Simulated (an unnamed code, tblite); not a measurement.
Dissociation curve of CH (cation, charge +1), singlet.

- RMP2 = MP2 on RHF/aug-cc-pVQZ, frozen core run with the unnamed code
- GFN2-xTB, 300 K electronic temperature (tblite)
- FCI = full CI/aug-cc-pVQZ, frozen core (unnamed code)
- NEVPT4(SD) = FIC NEVPT4(SD) on CASSCF(4,5)/aug-cc-pVQZ, frozen core run with the unnamed code

Energies are in kcal/mol, each relative to the lowest point of its own curve near equilibrium.

| R / Å | RMP2 | GFN2-xTB | FCI | NEVPT4(SD) |
|---|---|---|---|---|
| 0.85 | 44.4 | 49.3 | 45.3 | 45.2 |
| 0.93 | 18.5 | 23.1 | 19.3 | 19.2 |
| 0.96 | 12.4 | 16.8 | 13.1 | 13.0 |
| 1.02 | 4.3 | 8.0 | 4.8 | 4.7 |
| 1.06 | … | 4.4 | 1.8 | 1.7 |
| 1.09 | 0.3 | … | 0.5 | 0.5 |
| 1.14 | 0.0 | … | 0.0 | 0.0 |
| 1.16 | 0.3 | 0.3 | 0.2 | 0.2 |
| 1.21 | … | 0.0 | 1.7 | 1.8 |
| 1.26 | 4.9 | 0.5 | 4.2 | 4.3 |
| 1.35 | 11.8 | 2.7 | 10.4 | 10.5 |
| 1.44 | 20.0 | 6.1 | 17.8 | 17.9 |
| 1.54 | 29.8 | 10.6 | 26.6 | 26.7 |
| 1.71 | 46.5 | 19.0 | 41.2 | 41.4 |
| 1.88 | 62.0 | 27.6 | 54.3 | 54.5 |
| 2.08 | 77.8 | 36.8 | 66.9 | 67.0 |
| 2.31 | 92.6 | … | 77.9 | 77.7 |
| 2.52 | 103.3 | 51.2 | 84.9 | 84.4 |
| 2.81 | 114.2 | 56.2 | 90.9 | 90.0 |
| 3.07 | 120.8 | 58.5 | 93.9 | — |
| 3.45 | 126.3 | — | … | — |
| 3.98 | 128.2 | — | 97.0 | — |

Task: Fill in the missing entries.

Result: 
- 1.06, RMP2: 1.4
- 1.09, GFN2-xTB: 2.5
- 1.14, GFN2-xTB: 0.7
- 1.21, RMP2: 2.1
- 2.31, GFN2-xTB: 45.4
- 3.45, FCI: 96.0

Dashes: no converged value, or the column stops at the first point that the program doubted or that broke a chosen test of continuity, which isn't proof of a fault.

The scan ran from 0.85 to 4.54 Å; beyond the distances shown full CI changes its symmetry label. The restricted form behind RMP2 keeps the bonding electrons paired and can't separate into open-shell fragments. The T1 diagnostic of CCSD on the restricted reference of RMP2 exceeds 0.045 at 2.31 to 3.98 Å.
